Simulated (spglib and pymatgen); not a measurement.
## Ge4Rh in P3₁21

Space group P3₁21 (No. 152); a = 6.216 Å, b = 6.216 Å, c = 7.825 Å, α = 90.00°, β = 90.00°, γ = 120.00°

| atom | site | symmetry | x | y | z |
|---|---|---|---|---|---|
| Ge | 3a | .2. | 0.9296 | 0.9296 | 0.0000 |
| Ge | 3a | .2. | 0.3868 | 0.3868 | 0.0000 |
| Ge | 6c | 1 | 0.2221 | 0.4828 | 0.4483 |
| Rh | 3b | .2. | 0.6823 | 0.6823 | 0.5000 |

Question: List all atoms of the conventional cell.

Answer: 15 atoms, in fractional coordinates:

```tsv
atom	x	y	z
Ge	0.0000	0.0704	0.6667
Ge	0.0704	0.0000	0.3333
Ge	0.9296	0.9296	0.0000
Ge	0.0000	0.6132	0.6667
Ge	0.3868	0.3868	0.0000
Ge	0.6132	0.0000	0.3333
Ge	0.2221	0.4828	0.4483
Ge	0.2607	0.7779	0.1150
Ge	0.4828	0.2221	0.5517
Ge	0.5172	0.7393	0.7816
Ge	0.7393	0.5172	0.2184
Ge	0.7779	0.2607	0.8850
Rh	0.0000	0.3177	0.1667
Rh	0.3177	0.0000	0.8333
Rh	0.6823	0.6823	0.5000
```

The structure is the DFT-relaxed one (GGA, GGA+U or r2SCAN) of Materials Project entry mp-1104286. Analysis: spglib and pymatgen, 0.01 Å.
